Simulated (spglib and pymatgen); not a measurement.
Space group Imm2 (No. 44); a = 4.0293 Å, b = 4.3299 Å, c = 18.0058 Å, α = β = γ = 90.00°

| atom | site | symmetry | x | y | z |
|---|---|---|---|---|---|
| Nd | 2b | mm2 | 0.5000 | 0.0000 | 0.1853 |
| Nd | 2b | mm2 | 0.0000 | 0.5000 | 0.3179 |
| Nd | 2a | mm2 | 0.0000 | 0.0000 | 0.9993 |
| Si | 2b | mm2 | 0.5000 | 0.0000 | 0.3641 |
| Si | 2b | mm2 | 0.0000 | 0.5000 | 0.1408 |
| Si | 2a | mm2 | 0.0000 | 0.0000 | 0.5594 |
| Ni | 2a | mm2 | 0.0000 | 0.0000 | 0.4332 |

All Nd atoms are moved by 0.15 Å along [010], the rest is kept.

Q: Which space group has the crystal after this change?

A: Monoclinic, point group m (order 2, from 4), Pearson symbol mS14. (No energy is implied.) Sites in one of the equivalent settings:

Space group Cm (No. 8); a = 18.519 Å, b = 4.029 Å, c = 4.330 Å, α = γ = 90.00°, β = 103.52°

```json
[
 {"atom": "Nd", "site": "2a", "symmetry": "m", "x": "0.3147", "y": "0.0000", "z": "0.8494"},
 {"atom": "Nd", "site": "2a", "symmetry": "m", "x": "0.1821", "y": "0.5000", "z": "0.2168"},
 {"atom": "Nd", "site": "2a", "symmetry": "m", "x": "0.0007", "y": "0.0000", "z": "0.0353"},
 {"atom": "Si", "site": "2a", "symmetry": "m", "x": "0.6359", "y": "0.5000", "z": "0.6359"},
 {"atom": "Si", "site": "2a", "symmetry": "m", "x": "0.3592", "y": "0.5000", "z": "0.3592"},
 {"atom": "Si", "site": "2a", "symmetry": "m", "x": "0.4406", "y": "0.0000", "z": "0.4406"},
 {"atom": "Ni", "site": "2a", "symmetry": "m", "x": "0.5668", "y": "0.0000", "z": "0.5668"}
]
```

Coordinates from mp-1220236 of the Materials Project (computed, not measured). Worked out with spglib and pymatgen to 0.01 Å.
